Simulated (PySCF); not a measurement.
Gas-phase reaction: 3 C4H6 (butadiene) = C4H10 (isobutane) + 4 C2H2 (acetylene)

Computed with PySCF and rigid-rotor harmonic-oscillator thermochemistry at 1 bar. Table values come from the NASA 1993 polynomials. † marks an energy on the PBE0/def2-TZVP geometry and frequencies; other levels use their own. MP2 freezes the core. 6-31G* has spherical d functions here. All species are closed-shell singlets. B3LYP is the form with VWN-RPA correlation. MP2 isn't extrapolated to the basis-set limit.

Levels: a) LDA/def2-TZVP†; b) PBE/def2-SVP; c) HF/def2-TZVP†; d) B3LYP/6-31G*; e) MP2/def2-TZVPP†.

Problem. Order the levels by the distance of their ΔH°(298 K) from the table for this reaction, closest first.

Solution. c (-10 kJ), e (-27 kJ), d (+86 kJ), b (+120 kJ), a (+155 kJ)

The table gives 448 kJ. The order holds for this reaction alone, and for the 1993 entries, some of which have been revised since.
